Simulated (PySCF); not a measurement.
Computed IR spectrum (relative IR intensity) of a molecule C2H6O3Si. The structure is a stationary point at B3LYP-D3(BJ)/def2-SVP. One conformer was computed; it need not be the lowest. These are B3LYP-D3(BJ)/def2-SVP (PySCF) values and carry that method's errors. Frequencies are harmonic and unscaled.

```json
[
 {"ν (cm⁻¹)": "220", "relative intensity": "19"},
 {"ν (cm⁻¹)": "297", "relative intensity": "27"},
 {"ν (cm⁻¹)": "385", "relative intensity": "8.5"},
 {"ν (cm⁻¹)": "612", "relative intensity": "2.5"},
 {"ν (cm⁻¹)": "658", "relative intensity": "33"},
 {"ν (cm⁻¹)": "754", "relative intensity": "13"},
 {"ν (cm⁻¹)": "780", "relative intensity": "33"},
 {"ν (cm⁻¹)": "840", "relative intensity": "69"},
 {"ν (cm⁻¹)": "911", "relative intensity": "30"},
 {"ν (cm⁻¹)": "918", "relative intensity": "49"},
 {"ν (cm⁻¹)": "939", "relative intensity": "56"},
 {"ν (cm⁻¹)": "993", "relative intensity": "64"},
 {"ν (cm⁻¹)": "1021", "relative intensity": "26"},
 {"ν (cm⁻¹)": "1053", "relative intensity": "3.2"},
 {"ν (cm⁻¹)": "1298", "relative intensity": "100"},
 {"ν (cm⁻¹)": "1389", "relative intensity": "53"},
 {"ν (cm⁻¹)": "1437", "relative intensity": "4.5"},
 {"ν (cm⁻¹)": "1447", "relative intensity": "3.2"},
 {"ν (cm⁻¹)": "1823", "relative intensity": "83"},
 {"ν (cm⁻¹)": "2259", "relative intensity": "38"},
 {"ν (cm⁻¹)": "2313", "relative intensity": "33"},
 {"ν (cm⁻¹)": "3879", "relative intensity": "35"}
]
```

### Question
Which molecule gave these data?
A) O[Si]1(O)COC1
B) CC(=O)O[SiH2]O
C) CO[SiH2]C(=O)O
D) O=CCO[SiH2]O

### Answer
B, CC(=O)O[SiH2]O
